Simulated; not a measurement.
Some atoms of an NVE trajectory of Li (bcc), cell Li128, started from the crystal [in the run: it stayed crystalline; mean temperature 443 K (target 420 K); density 0.53 g/cm³]; time step 1.5 fs, velocity Verlet. These are PBE (plane waves, PAW) values and carry that method's errors. On the run's last frame a denser k-mesh moved the forces by 0.007 eV/Å rms, the static pressure by -0.01 GPa and the free energy by -1 meV/atom, which is about how far such values are converged.

| atom | mass (u) | x y z (Å) | v (Å/fs) | F (eV/Å) |
|---|---|---|---|---|
| Li4 | 6.940 | 1.06842 2.12726 4.95996 | 0.002881 -0.002457 0.000320 | 0.2699 0.1280 -0.0645 |
| Li24 | 6.940 | 1.46025 8.96448 12.18848 | 0.010516 -0.003254 0.002274 | -0.1739 0.3525 -0.1162 |
| Li26 | 6.940 | 1.46647 12.11293 1.68848 | -0.003540 0.002530 -0.001848 | 0.2570 0.1935 0.2001 |
| Li28 | 6.940 | 1.28699 12.31822 5.09317 | -0.004783 -0.009078 0.001265 | 0.0217 -0.0600 -0.2503 |
| Li51 | 6.940 | 3.35593 7.54419 3.30155 | -0.000764 0.001270 -0.002877 | -0.2326 0.0585 0.3451 |
| Li97 | 6.940 | 10.30004 -0.06471 0.06466 | 0.010575 0.002267 0.008477 | 0.0965 0.0295 -0.0627 |
| Li112 | 6.940 | 11.88119 5.40284 12.14618 | -0.001026 -0.009788 0.004515 | 0.2865 0.0437 -0.0815 |
| Li114 | 6.940 | 11.97947 8.65855 1.70356 | -0.010654 -0.009181 -0.005715 | -0.0662 0.0811 -0.0142 |

### Question
Give their positions one step later.

### Answer
x' = x + vΔt + FΔt²/(2m), with 1 eV/(Å·u) = 0.0096485 Å/fs².
```csv
atom,x' y' z' (Å)
Li4,1.07316 2.12378 4.96033
Li24,1.47575 8.96015 12.19171
Li26,1.46156 12.11702 1.68602
Li28,1.27985 12.30451 5.09467
Li51,3.35442 7.54619 3.29777
Li97,10.31605 -0.06126 0.07728
Li112,11.88010 5.38822 12.15282
Li114,11.96338 8.64490 1.69497
```
